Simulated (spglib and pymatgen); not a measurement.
Total pair distribution g(r) of the ideal crystal, all pairs weighted alike, broadened by a Gaussian of σ = 0.08 Å:

| r (Å) | g(r) |
|---|---|
| 0.6 | 0.00 |
| 0.7 | 0.01 |
| 0.8 | 0.36 |
| 0.9 | 2.27 |
| 1.0 | 3.10 |
| 1.1 | 0.91 |
| 1.2 | 0.06 |
| 1.3 | 0.00 |
| 1.4 | 0.00 |
| 1.5 | 0.00 |
| 1.6 | 0.00 |
| 1.7 | 0.06 |
| 1.8 | 0.70 |
| 1.9 | 1.73 |
| 2.0 | 1.03 |
| 2.1 | 0.68 |
| 2.2 | 0.65 |
| 2.3 | 0.71 |
| 2.4 | 1.00 |
| 2.5 | 1.06 |
| 2.6 | 1.33 |
| 2.7 | 1.18 |
| 2.8 | 1.41 |
| 2.9 | 1.62 |
| 3.0 | 1.80 |
| 3.1 | 1.59 |
| 3.2 | 1.86 |
| 3.3 | 2.02 |
| 3.4 | 1.49 |
| 3.5 | 0.60 |
| 3.6 | 0.38 |
| 3.7 | 0.61 |
| 3.8 | 0.59 |
| 3.9 | 0.74 |
| 4.0 | 0.62 |
| 4.1 | 0.42 |
| 4.2 | 0.47 |
| 4.3 | 0.47 |
| 4.4 | 0.63 |
| 4.5 | 0.99 |
| 4.6 | 1.17 |
| 4.7 | 0.89 |
| 4.8 | 0.76 |
| 4.9 | 1.34 |
| 5.0 | 1.49 |
| 5.1 | 1.47 |
| 5.2 | 2.03 |
| 5.3 | 1.55 |
| 5.4 | 0.98 |
| 5.5 | 0.66 |
| 5.6 | 0.76 |
| 5.7 | 0.58 |
| 5.8 | 0.30 |
| 5.9 | 0.63 |
| 6.0 | 1.06 |

Task: Pick the candidate that matches the pair distribution.
(A) LiAlSiH2O5, Pna2₁ (No. 33), a = 10.3792 Å, b = 8.2880 Å, c = 5.0168 Å, α = β = γ = 90.00°
(B) LiAl2H6BrO6, P6₃/mcm (No. 193), a = b = 5.2035 Å, c = 14.5320 Å, α = β = 90.00°, γ = 120.00°
(C) LiAlSiH2O5, Pna2₁ (No. 33), a = 10.1131 Å, b = 8.1826 Å, c = 5.0705 Å, α = β = γ = 90.00°

Result: B, LiAl2H6BrO6, P6₃/mcm (No. 193), a = b = 5.2035 Å, c = 14.5320 Å, α = β = 90.00°, γ = 120.00°

Other candidates: LiAlSiH2O5, DFT-relaxed, Materials Project mp-1204399; LiAlSiH2O5, DFT-relaxed, Materials Project mp-697020.

The structure is the DFT-relaxed one (GGA, GGA+U or r2SCAN) of Materials Project entry mp-1097038. Worked out with spglib and pymatgen to 0.01 Å.
